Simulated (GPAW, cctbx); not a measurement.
## By hand: from a DFT structure factor to an extinction distance in ZrNb3C4

ZrNb3C4, Pm-3m (no. 221), a = 4.5282 Å, b = 4.5282 Å, c = 4.5282 Å, α = 90.00°, β = 90.00°, γ = 90.00°.

| atom | mult. | x | y | z |
| --- | --- | --- | --- | --- |
| Nb1 | 3 | 0 | 0 | 1/2 |
| Zr1 | 1 | 1/2 | 1/2 | 1/2 |
| C1 | 3 | 1/2 | 0 | 1/2 |
| C2 | 1 | 0 | 0 | 0 |

The cell is our own: ordered rocksalt alloy in the eight-atom cube, 3 of 4 Zr sites given to Nb.

A DFT run (GPAW, PBE, 600 eV, 7×7×7 k-points, Fermi–Dirac width 0.1 eV) gives the static X-ray structure factor of 111 as 113.325 e for the conventional cell; superposed free atoms give 115.178 e. **Problem.** Find the Fourier component V of the crystal potential and the two-beam extinction distance at 120 kV in both cases.

### 1. Geometry

The cell volume is Ω = 92.85 Å³ and d(111) = 2.6144 Å, so g = 1/d = 0.3825 Å⁻¹.

### 2. The nuclei

Electrons feel nuclei as well as electrons, so the nuclear charges are summed with the same phases.

Phase sums Σ exp(2πi h·x), turned so that the total is real and positive: Nb +3.000, Zr +1.000, C -4.000. Then F_Z = 41 × (+3.000) + 40 × (+1.000) + 6 × (-4.000) = 139.00 e. The electron term has the same sign for this reflection.

### 3. Mott–Bethe

Poisson's equation, term by term, gives V = (e/4πε₀)(F_Z − F)/(πΩg²), with e/4πε₀ = 14.3996 V Å.

The prefactor is 14.3996 × 2.6144²/(π × 92.85) = 0.33742 V per electron. Free atoms: (139.00 − 115.178) × 0.33742 = 8.038 V. Crystal: (139.00 − 113.325) × 0.33742 = 8.663 V. F changes by -1.61 % and V by +7.8 %: the same 1.85 e is measured against F_Z − F = 23.8 e in place of F = 115.2 e.

### 4. Extinction distance

In the two-beam case ξ = 1/(λU) with U = 2γm₀eV/h², that is ξ = 150.41 V Å²/(γλV).

At 120 kV, λ = 0.03349 Å and γ = 1.2348. Free atoms: ξ = 452 Å. Crystal: ξ = 420 Å. The thickness fringes go as sin²(πt/ξ), so the two patterns slip by a quarter of a period when t|1/ξ₁ − 1/ξ₀| = 1/4, at t ≈ 145 nm. Thermal motion, absorption and many-beam coupling, left out here, change a real pattern.

### 5. Answer

V(111) is 8.66 V against 8.04 V, and ξ is 420 against 452 Å. Limits: static atoms, two beams.

What the underlying runs cost (ZrNb3C4), on shared hosts:

| program | run | level | atoms | k-mesh | cutoff | hardware | wall time |
| --- | --- | --- | --- | --- | --- | --- | --- |
| GPAW | relaxation | PBE | 8 | 5×5×5 | 650 eV | 4 MPI ranks of Arm Neoverse N1 | 89 s |
| GPAW | SCF and density | PBE | 8 | 7×7×7 | 600 eV | 4 MPI ranks of Arm Neoverse N1 | 52 s |
| cctbx | structure factors | – | – | – | – | 1 thread of Arm Neoverse N1 | 0.5 s |

Each time is that of one step. Some steps read the files of earlier runs, which need not all be listed here.
